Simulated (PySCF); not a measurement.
Gas-phase reaction: TiBr4 + 4 HCl ⇌ TiCl4 + 4 HBr

Computed with PySCF (xtb for GFN2) and rigid-rotor harmonic-oscillator thermochemistry at 1 bar. † marks an energy on the PBE0/def2-TZVP geometry and frequencies; other levels use their own. MP2 freezes the core. 6-31G* has spherical d functions here. All species are closed-shell singlets. B3LYP is the form with VWN-RPA correlation. Br: all electrons, no relativistic terms. MP2 isn't extrapolated to the basis-set limit; its ΔH°(298 K) is 27.3 kJ in def2-SVP and 40.2 kJ in def2-TZVPP. The harmonic model lacks anharmonicity and excited electronic states, which grow with temperature; levels with a mode under 35 cm⁻¹ are left out. Soft modes under 120 cm⁻¹ make the harmonic entropy rough for TiBr4, TiCl4.

| level | ΔE electronic, kJ | ΔH°(298 K), kJ | ΔS°(298 K), J/K | ΔG°(1800 K), kJ |
|---|---|---|---|---|
| B3LYP/def2-TZVP† | -9 | -15 | 1 | -15 |
| GFN2-xTB | -5 | -8 | 0 | -7 |
| HF/6-31G* | 0 | -7 | 3 | -10 |
| HF/def2-TZVP† | -13 | -19 | 1 | -19 |
| MP2/def2-TZVPP† | 46 | 40 | 1 | 40 |
| PBE/def2-TZVP† | -1 | -7 | 1 | -7 |
| PBE0/def2-SVP† | -24 | -30 | 1 | -30 |
ΔH° is lowest at PBE0/def2-SVP† and highest at MP2/def2-TZVPP†. No reference value is set beside these.
